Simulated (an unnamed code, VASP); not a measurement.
# YAlB (YAlB in the AlB2 type): VASP beside the unnamed code, part 2 of 2

Wanted: the spread between two codes on one cell, functional and k mesh. The cell is generated by rule, not measured, and may not be a known phase. The cell is taken from a series of runs on this material, whose earlier steps may have relaxed, scaled, displaced or heated it; both programs get it as it stands.

VASP 6.6.1 and the unnamed code.

So far: The structure; VASP: relaxation of cell and atoms, PBE, pair 1; the unnamed code: relaxation of cell and atoms, PBE, pair 1; Comparison.

The structure was built from a prototype and need not be the compound's stable phase.

## 5. The unnamed code: relaxation of cell and atoms, PBE, pair 2

Level of this step: the unnamed code beside VASP: Kohn-Sham DFT, plane waves, PBE (unnamed code).

The relaxed volume is the usual yardstick between codes: in a stiff, nearly cubic crystal its relative difference is about their pressure difference at one cell divided by the bulk modulus.

The cell is taken from a series of runs on this material, whose earlier steps may have relaxed, scaled, displaced or heated it; both programs get it as it stands.

Input file input.yaml:

```yaml
crystal:
  lattice:
    - [3.7761564804, 0.0, 0.0]
    - [-1.8880782402, 3.2702474407, 0.0]
    - [0.0, 0.0, 4.0742439516]
  atoms:
    - { symbol: "Y", position: [0.0, 0.0, 0.0] }
    - { symbol: B, position: [0.3333333333, 0.6666666667, 0.5] }
    - { symbol: Al, position: [0.6666666667, 0.3333333333, 0.5] }
kpoints:
  mp_grid: { grid: [9, 9, 8] }
hamiltonian:
  xc: pbe
scf:
  occupations: { method: methfessel_paxton, width: 0.2 }
output:
  forces: true
  stress: true
  eigenvalues: true
relax:
  adjacent_minimum: "off"
  f_tol: 0.001
  max_steps: 60
  cell: { stress_tol: 0.01 }
```

On the command line:

```console
> dft run input.yaml --threads 4 --pin off --max-ram 10240MiB --backend cpu --events-out ev --progress --plain --runs-dir out
```

Numbers of over 12 decimals in the logs are rounded to 6 here.

The log of the run:

```text
[...]
Crystal: 3 atoms, lattice volume = 50.313 Å³
Basis set: ecut = 420 eV, 985 PW (Γ), exchange–correlation on 54×54×60 points (8 copies of the dense FFT grid, shifted against one another)
Bands: 13, of which v1, the nominal top of the filled ones, is band 9 counted from 1 (8 counted from 0)
Symmetry: 12 space group operations
[...]
k-points: 60 of 648 (time reversal used)
[...]
k-point 59: bands = [... 5 lower, 4.3828, 6.9723, 8.3686, 8.6918, 13.4530, 14.1537, 14.4101, 15.2501]
--- Relaxed structure (3 steps of the walk, 2 accepted, 1 SCFs on fresh bases) ---
[...]
cell:  # Å, volume = 50.3063 Å³
    - [3.776190, 0.0, 0.0]
    - [-1.888095, 3.270277, 0]
    - [0.0, 0, 4.073650]
  atoms:
    - { symbol: Y, position: [0, 0, 0] }
    - { symbol: B, position: [0.333333, 0.666667, 0.500000] }
    - { symbol: Al, position: [0.666667, 0.333333, 0.500000] }
[key lines of the parts left out:]
SCF converged after 8 iterations
Free energy (F): -4543.273760 eV
Fermi energy:    9.563998 eV
P = ⅓ Tr σ = 0.0006 GPa (0.006 kbar)
```

It took 5.7 s on 4 threads of Arm Neoverse V1, shared host; peak memory 0.4 GiB.

## 6. VASP: relaxation of cell and atoms, PBE, pair 2

The same cell, functional, mesh and smearing now go to VASP, with its own data sets.

Input file INCAR:

```
SYSTEM = YAlB
PREC = Accurate
ENCUT = 500
EDIFF = 1E-07
NELM = 120
ISMEAR = 1
SIGMA = 0.2
LREAL = .FALSE.
ALGO = Normal
GGA = PE
NBANDS = 14
LASPH = .TRUE.
LORBIT = 11
LWAVE = .FALSE.
LCHARG = .FALSE.
ISIF = 3
IBRION = 2
NSW = 80
EDIFFG = -0.005
GGA_COMPAT = .FALSE.
NELMIN = 4
KPAR = 2
```

Input file POSCAR:

```
YAlB
1.0
    3.7761560000      0.0000000000      0.0000000000
   -1.8880780000      3.2702470000      0.0000000000
    0.0000000000      0.0000000000      4.0742440000
Y B Al
1 1 1
Direct
    0.0000000000      0.0000000000      0.0000000000
    0.3333333843      0.6666667686      0.5000000000
    0.6666666157      0.3333332314      0.5000000000
```

Input file KPOINTS:

```
Automatic mesh
0
Gamma
9 9 8
0 0 0
```

The projector-augmented-wave data sets are Y_sv, B and Al (PBE family, release 64).

On the command line:

```console
> mpirun -np 2 vasp_std
```

The log of the run:

```text
[... set-up lines as in an earlier step ...]
 entering main loop
       N       E                     dE             d eps       ncg     rms          rms(c)
DAV:   1     0.384514934637E+02    0.38451E+02   -0.76225E+03  1680   0.105E+03
DAV:   2    -0.178537451280E+02   -0.56305E+02   -0.53160E+02  2116   0.204E+02
DAV:   3    -0.201277647910E+02   -0.22740E+01   -0.22505E+01  2574   0.312E+01
DAV:   4    -0.201836235170E+02   -0.55859E-01   -0.55844E-01  2082   0.501E+00
[...]
DAV:  13    -0.180706012551E+02    0.34563E-06   -0.10248E-05  1970   0.228E-02    0.576E-03
DAV:  14    -0.180706009929E+02    0.26216E-06   -0.83207E-07  2216   0.628E-03    0.226E-03
DAV:  15    -0.180706009025E+02    0.90413E-07   -0.23921E-07  1964   0.262E-03
   1 F= -.18070601E+02 E0= -.18070787E+02  d E =-.180706E+02
[...]
N       E                     dE             d eps       ncg     rms          rms(c)
DAV:   1    -0.180706874219E+02   -0.86429E-04   -0.17647E-03  2472   0.303E-01    0.699E-02
[...]
DAV:   4    -0.180706047732E+02   -0.42584E-05   -0.42977E-06  2308   0.149E-02    0.121E-02
DAV:   5    -0.180706063575E+02   -0.15843E-05   -0.71475E-06  2670   0.107E-02    0.286E-03
DAV:   6    -0.180706064839E+02   -0.12642E-06   -0.11921E-07  1650   0.250E-03    0.235E-03
DAV:   7    -0.180706069307E+02   -0.44672E-06   -0.82352E-08  1748   0.267E-03    0.956E-04
DAV:   8    -0.180706069114E+02    0.19288E-07   -0.18628E-08   912   0.786E-04
   2 F= -.18070607E+02 E0= -.18070791E+02  d E =-.600889E-05
 trial-energy change:   -0.000006  1 .order   -0.000005   -0.000023    0.000012
 step:   0.6806(harm=  0.6470)  dis= 0.00000  next Energy=   -18.070609 (dE=-0.794E-05)
[...]
N       E                     dE             d eps       ncg     rms          rms(c)
DAV:   1    -0.180706175628E+02   -0.10632E-04   -0.18128E-04  2480   0.967E-02    0.225E-02
DAV:   2    -0.180706107921E+02    0.67707E-05   -0.19320E-05  2394   0.361E-02    0.136E-02
DAV:   3    -0.180706090674E+02    0.17247E-05   -0.85744E-06  2748   0.166E-02    0.109E-02
DAV:   4    -0.180706090420E+02    0.25399E-07   -0.43811E-07  2312   0.470E-03
   3 F= -.18070609E+02 E0= -.18070794E+02  d E =-.813954E-05
[...]
reached required accuracy - stopping structural energy minimisation
```

OUTCAR, selected parts (step 6):

```text
  Total        0.0084576      0.0084576      0.0004503      0.0000000      0.0000000      0.0000000
  in kB        0.2695178      0.2695178      0.0143490      0.0000000      0.0000000      0.0000000
  external PRESSURE =       0.1844615 kB  Pullay stress =       0.0000000 kB

 POSITION                                       TOTAL-FORCE (eV/Angst)
 -----------------------------------------------------------------------------------
     -0.00000      0.00000      0.00000        -0.000000      0.000000      0.000000
     -0.00000      2.17969      2.03658         0.000000     -0.000000      0.000000
      1.88766      1.08984      2.03658        -0.000000      0.000000     -0.000000
 -----------------------------------------------------------------------------------
    total drift:                                0.000000     -0.000044     -0.000000

  FREE ENERGIE OF THE ION-ELECTRON SYSTEM (eV)
  ---------------------------------------------------
  free  energy   TOTEN  =       -18.0706090420 eV

  energy  without entropy=      -18.0711635523  energy(sigma->0) =      -18.07079388

[... 2 parts as in an earlier step ...]

[... 2 further parts left out ...]
[key lines of the parts left out:]
E-fermi :   5.0199
```

## 7. Side by side

Both answers:

```csv
quantity,unnamed code,VASP,difference
volume (Å³),50.31,50.28,+0.06 %
"edge a after relaxation, in the typed setting (Å)",3.776,3.775,+0.02 %
"edge c after relaxation, in the typed setting (Å)",4.074,4.073,+0.01 %
```

## 8. VASP: zone-centre phonons, PBE

Second derivatives magnify differences that forces hide, and they need a tight electronic threshold.

Input file INCAR:

```
SYSTEM = YAlB
PREC = Accurate
ENCUT = 500
EDIFF = 1E-08
NELM = 120
ISMEAR = 1
SIGMA = 0.2
LREAL = .FALSE.
ALGO = Normal
GGA = PE
NBANDS = 14
LASPH = .TRUE.
LORBIT = 11
LWAVE = .FALSE.
LCHARG = .FALSE.
ISIF = 2
IBRION = 8
GGA_COMPAT = .FALSE.
KPAR = 2
```

Input file POSCAR:

```
YAlB
1.0
    3.7761900786      0.0000000000      0.0000000000
   -1.8880950393      3.2702765376      0.0000000000
    0.0000000000      0.0000000000      4.0736497514
Y B Al
1 1 1
Direct
    0.0000000000      0.0000000000      0.0000000000
    0.3333333333      0.6666666667      0.5000000000
    0.6666666667      0.3333333333      0.5000000000
```

Input file KPOINTS:

```
Automatic mesh
0
Gamma
6 6 4
0 0 0
```

On the command line:

```console
> mpirun -np 2 vasp_std
```

The log of the run:

```text
[... set-up lines as in an earlier step ...]
 entering main loop
       N       E                     dE             d eps       ncg     rms          rms(c)
DAV:   1     0.378770298814E+02    0.37877E+02   -0.76810E+03   588   0.106E+03
DAV:   2    -0.178283243058E+02   -0.55705E+02   -0.52523E+02   722   0.205E+02
DAV:   3    -0.200946124135E+02   -0.22663E+01   -0.22475E+01   868   0.313E+01
DAV:   4    -0.201833167823E+02   -0.88704E-01   -0.88680E-01   768   0.608E+00
[...]
DAV:  16    -0.180575328158E+02   -0.37351E-07   -0.23505E-08   724   0.104E-03    0.345E-04
DAV:  17    -0.180575327959E+02    0.19827E-07   -0.13953E-09   378   0.347E-04    0.106E-04
DAV:  18    -0.180575327971E+02   -0.11664E-08   -0.16220E-10   360   0.953E-05
   1 F= -.18057533E+02 E0= -.18055735E+02  d E =-.539474E-02
 Linear response reoptimize wavefunctions to high precision
DAV:   1    -0.180575327999E+02   -0.28317E-08   -0.63526E-11   414   0.589E-05
DAV:   2    -0.180575328000E+02   -0.37744E-10   -0.88196E-12   342   0.234E-05
 Linear response DOF=           6
 Linear response progress:
[...]
RMM:  10    -0.730394597016E-02   -0.78943E-07    0.66840E-09  3986   0.149E-04    0.170E-05
RMM:  11    -0.730392891938E-02    0.17051E-07    0.17257E-08  3929   0.768E-05    0.905E-06
RMM:  12    -0.730392280760E-02    0.61118E-08    0.62935E-09  3967   0.459E-05    0.384E-06
 first order change of Fermi-energy   0.19516E-04
 force on displaced ion       3 direction 1 : -11.992  -0.002   0.000
 Linear response progress:
  Degree of freedom:   6/  6
       N       E                     dE             d eps       ncg     rms          rms(c)
RMM:   1    -0.835985954325E-02   -0.83599E-02    0.10175E-02  1457   0.760E-01
RMM:   2    -0.782936512852E-02    0.53049E-03   -0.76203E-04  1229   0.152E-01    0.215E-01
RMM:   3    -0.787366654116E-02   -0.44301E-04   -0.28703E-04  1209   0.750E-02    0.104E-01
RMM:   4    -0.800505207986E-02   -0.13139E-03   -0.10360E-04  1274   0.416E-02    0.176E-02
[...]
RMM:  10    -0.801981534722E-02   -0.17135E-07    0.41735E-09  1481   0.151E-04    0.172E-05
RMM:  11    -0.801980280602E-02    0.12541E-07   -0.13117E-08  1446   0.739E-05    0.141E-05
RMM:  12    -0.801980080812E-02    0.19979E-08   -0.38723E-09  1417   0.402E-05    0.124E-05
 first order change of Fermi-energy   0.33777E-04
 force on displaced ion       3 direction 3 :  -0.000   0.000  -7.876
 Linear response finished
```

From OUTCAR (step 8):

```text
  Total       -0.1611113     -0.1611113      0.2939103      0.0000000      0.0000000      0.0000000
  in kB       -5.1311472     -5.1311472      9.3605919      0.0000000      0.0000000      0.0000000
  external PRESSURE =      -0.3005675 kB  Pullay stress =       0.0000000 kB

 POSITION                                       TOTAL-FORCE (eV/Angst)
 -----------------------------------------------------------------------------------
      0.00000      0.00000      0.00000         0.000000     -0.000000      0.000000
     -0.00000      2.18018      2.03682        -0.000000      0.000000      0.000000
      1.88810      1.09009      2.03682         0.000000     -0.000000      0.000000
 -----------------------------------------------------------------------------------
    total drift:                                0.000000     -0.000000     -0.000000

[... 2 further parts left out ...]
```

## 9. The unnamed code: zone-centre phonons, PBE

The same cell, functional, mesh and smearing now go to the unnamed code, which takes its cutoff from its data sets.

The cell is taken from a series of runs on this material, whose earlier steps may have relaxed, scaled, displaced or heated it; both programs get it as it stands.

Input file input.yaml:

```yaml
crystal:
  lattice:
    - [3.7761900786, 0.0, 0.0]
    - [-1.8880950393, 3.2702765376, 0.0]
    - [0.0, 0.0, 4.0736497514]
  atoms:
    - { symbol: "Y", position: [0.0, 0.0, 0.0] }
    - { symbol: B, position: [0.3333333333, 0.6666666667, 0.5] }
    - { symbol: Al, position: [0.6666666667, 0.3333333333, 0.5] }
kpoints:
  mp_grid: { grid: [6, 6, 4] }
hamiltonian:
  xc: pbe
scf:
  occupations: { method: methfessel_paxton, width: 0.2 }
output:
  eigenvalues: true
phonons:
  method: dfpt
  qmesh: [2, 2, 2]
  temperatures: { t_max: 1000, t_step: 50 }
  qpath:
    path:
      - [[0.0, 0.0, 0.0], [0.5, 0.0, 0.0], [0.33333333, 0.33333333, 0.0], [0.0, 0.0, 0.0], [0.0, 0.0, 0.5], [0.5, 0.0, 0.5], [0.33333333, 0.33333333, 0.5], [0.0, 0.0, 0.5]]
      - [[0.5, 0.0, 0.5], [0.5, 0.0, 0.0]]
      - [[0.33333333, 0.33333333, 0.5], [0.33333333, 0.33333333, 0.0]]
    npoints: 10
```

On the command line:

```console
> dft run input.yaml --threads 4 --pin off --max-ram 10240MiB --backend cpu --events-out ev --progress --plain --runs-dir out
```

The log of the run:

```text
[...]
Crystal: 3 atoms, lattice volume = 50.306 Å³
Basis set: ecut = 420 eV, 985 PW (Γ), exchange–correlation on 54×54×60 points (8 copies of the dense FFT grid, shifted against one another)
Bands: 13, of which v1, the nominal top of the filled ones, is band 9 counted from 1 (8 counted from 0)
Symmetry: 12 space group operations
k-points: 21 of 144 (time reversal used)
[...]
largest difference from the sums on the solved wave vectors: F 6.86e-2 eV, S 1.01e-4 and C_V 3.23e-5 eV/K
  zero-point energy: 0.159412 eV/cell   skipped modes (ω ≤ 0): 3   left out of the sums: 5.21e-5 of the cell's modes: C_V's classical limit lies that fraction below 3 k_B per atom; for a crystal, a wire or a layer, F and S can be off by more, and a phonons.interpolated_qmesh denser along its periods is the remedy for the sampling
[key lines of the parts left out:]
SCF converged after 8 iterations
Free energy (F): -4543.260677 eV
Fermi energy:    9.337958 eV
```

Elapsed: 20 s, on 4 threads of Arm Neoverse V1, shared host; peak memory 0.48 GiB.

## 10. Side by side

What differs besides the data sets and the points named for the pairs above, as far as they apply: VASP's run holds the zone centre alone. Total energies have different zeros and are not compared.

The two programs side by side:

```csv
quantity,unnamed code,VASP,difference
optical mode 1 (cm⁻¹),166.4,165.8,+0.33 %
optical mode 2 to 3 (cm⁻¹),243.8,243.9,-0.03 %
optical mode 4 (cm⁻¹),317.4,317.6,-0.05 %
optical mode 5 to 6 (cm⁻¹),560.5,560.7,-0.02 %
```

Modes are paired by rising frequency, not by their patterns, so a pair may set unlike modes beside each other; they are those without the splitting of longitudinal modes.

## 11. What came out

| Item | Value |
| --- | --- |
| difference in volume (relaxation of cell and atoms, PBE, pair 1) | 0.056 % |
| difference in volume (relaxation of cell and atoms, PBE, pair 2) | 0.058 % |
| r.m.s. difference of the optical zone-centre modes, each program's sorted by frequency (zone-centre phonons, PBE) | 0.25 cm⁻¹ |

**Reading.** The difference in volume is 0.058 % (relaxation of cell and atoms, PBE, pair 2), within the 1.2 % picked in this series as the mark of a large difference, as far as the stopping tolerances let one tell. 1 further pair of this series is not shown here. Such differences can come from data sets, numerical settings and the points named under the comparisons, not from the functional's error against experiment.

[Lines on the potential files, build, host, timing and source positions are cut from VASP's logs without a mark.]

[Logs are printed without paths, hosts, clocks, repeated set-up lines and the standing remarks that a program may print on its own settings, such as how far it seeks lower states.]

[Hosts, paths, dates, database ids (printed as entryN), source tags and the programs' standing remarks are cut or masked in the printed files.]

[VASP runs that did not converge can be left out without a line of their own.]
